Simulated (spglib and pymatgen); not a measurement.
Space group Immm (No. 71); a = 6.100 Å, b = 8.649 Å, c = 18.307 Å, α = 90.00°, β = 90.00°, γ = 90.00°

```json
[
 {"atom": "Ba", "site": "4h", "symmetry": "m2m", "x": "0.0000", "y": "0.2354", "z": "0.5000"},
 {"atom": "Ba", "site": "8l", "symmetry": "m..", "x": "0.0000", "y": "0.2589", "z": "0.1609"},
 {"atom": "Dy", "site": "2a", "symmetry": "mmm", "x": "0.0000", "y": "0.0000", "z": "0.0000"},
 {"atom": "Dy", "site": "4i", "symmetry": "mm2", "x": "0.0000", "y": "0.0000", "z": "0.3281"},
 {"atom": "Dy", "site": "2d", "symmetry": "mmm", "x": "0.0000", "y": "0.5000", "z": "0.0000"},
 {"atom": "Mo", "site": "4j", "symmetry": "mm2", "x": "0.5000", "y": "0.0000", "z": "0.1659"},
 {"atom": "O", "site": "4g", "symmetry": "m2m", "x": "0.0000", "y": "0.2468", "z": "0.0000"},
 {"atom": "O", "site": "8l", "symmetry": "m..", "x": "0.0000", "y": "0.2715", "z": "0.3299"},
 {"atom": "O", "site": "8m", "symmetry": ".m.", "x": "0.2495", "y": "0.0000", "z": "0.4104"},
 {"atom": "O", "site": "8m", "symmetry": ".m.", "x": "0.2706", "y": "0.0000", "z": "0.2400"},
 {"atom": "O", "site": "8m", "symmetry": ".m.", "x": "0.2716", "y": "0.0000", "z": "0.0897"}
]
```

Q: Decompose the zone-centre vibrations into irreducible representations and say which are IR or Raman active.

A: Point group mmm, 30 atoms in the primitive cell, 90 modes. Γ = 14Ag + 7B1g + 10B2g + 11B3g + 5Au + 16B1u + 13B2u + 14B3u. Acoustic: B1u + B2u + B3u. IR active: 15B1u + 12B2u + 13B3u. Raman active: 14Ag + 7B1g + 10B2g + 11B3g. Silent: 5Au. (Labels as in phonopy's character tables, standard setting.)

Q: State what symmetry allows for the dielectric, piezoelectric and elastic tensors.

A: 
```
Item                                                                                    Value
------------------------  -------------------------------------------------------------------
Point group                                                                               mmm
Centre of inversion                                                                       yes
Chiral (Sohncke) group                                                                     no
Spontaneous polarisation                                                            forbidden
Dielectric tensor                                       3 independent; non-zero ε11, ε22, ε33
Piezoelectric tensor                                                                 all zero
Elastic tensor            9 independent; non-zero C11, C12, C13, C22, C23, C33, C44, C55, C66
```

(Cartesian frame: a along x, b in the xy plane; Voigt indices.)

Structure: Materials Project mp-1228336, relaxed with DFT. (spglib and pymatgen; tolerance 0.01 Å.)
